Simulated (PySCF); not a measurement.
Dipole moment (D) of eight silicon and germanium compounds: PBE beside r2SCAN, computed with PySCF for isolated molecules in the bases named; differences from unrounded values. The eight are the first of their class met in an unordered collection, after screening for sound electronic states; none was chosen by its value, except that the dipole had to exceed 0.05 D. Each molecule has one DFT geometry for both levels.

| molecule | basis | r2SCAN | PBE | difference |
|---|---|---|---|---|
| C₃H₆O₂Si, SMILES O1[C@H](C)C(=O)[SiH2]1 | def2-TZVP | 1.01 | 0.93 | -0.08 |
| C2H9ClOSi2, SMILES CCO[SiH2][SiH2]Cl | def2-TZVP | 2.34 | 2.24 | -0.10 |
| H8N2OSi2, SMILES N[SiH2][Si@@H](N)O | def2-TZVP | 3.02 | 2.97 | -0.06 |
| Si(CCH)2(Cl)(H) (C₄H₃ClSi), SMILES C#C[SiH](Cl)C#C | def2-TZVP | 1.88 | 1.77 | -0.11 |
| C3H7FSi, SMILES FC1C[SiH2]C1 | def2-TZVP | 1.41 | 1.30 | -0.11 |
| C2H10O2Si2, SMILES O[SiH2]CC[SiH2]O | def2-TZVP | 2.75 | 2.69 | -0.05 |
| C₄H₆OSi, SMILES O=C1CC=C[SiH2]1 | def2-TZVP | 2.88 | 2.77 | -0.11 |
| Ge(OMe)(SiH3) (CH6GeOSi), SMILES [Ge]([SiH3])[O]C (connectivity only; charge and spin as stated), neutral, multiplicity 1 | def2-TZVP | 0.73 | 0.72 | -0.01 |

PBE lies below r2SCAN in 8 and above it in 0 of the eight; the mean signed difference is -0.08 and the largest -0.11 D.
